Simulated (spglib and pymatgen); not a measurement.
Film: Y5Pt3, P6₃/mcm (No. 193), a = b = 8.4537 Å, c = 6.1885 Å, α = β = 90.00°, γ = 120.00°.

Substrate: InP, F-43m (No. 216), a = b = c = 5.9039 Å, α = β = γ = 90.00°; face (110).

**Question.** Find a small coincidence cell for low-index faces of Y5Pt3 on InP (110), and its misfit.

**Answer.** This is not unique; one that fits is lattice matching after Zur and McGill, cells up to 250 Å², about 3 % in length and 1 % in angle, strain as put on the film; geometry alone, chemistry at the interface ignored.

```csv
film face,film meshes,substrate meshes,area (Å²),side 1 (Å),side 2 (Å),angle (°),strain 1 (%),strain 2 (%)
(001),4,10,246.5,8.35,29.52,90.0,-1.2,+0.8
(100),none,–,–,–,–,–,–,–
(110),none,–,–,–,–,–,–,–
(101),3,10,246.5,8.35,29.81,82.0,-1.2,+2.6
```

InP: Coordinates from mp-20351 of the Materials Project (computed, not measured).

The structure is the DFT-relaxed one (GGA, GGA+U or r2SCAN) of Materials Project entry mp-1178745. Analysis: spglib and pymatgen, 0.01 Å.
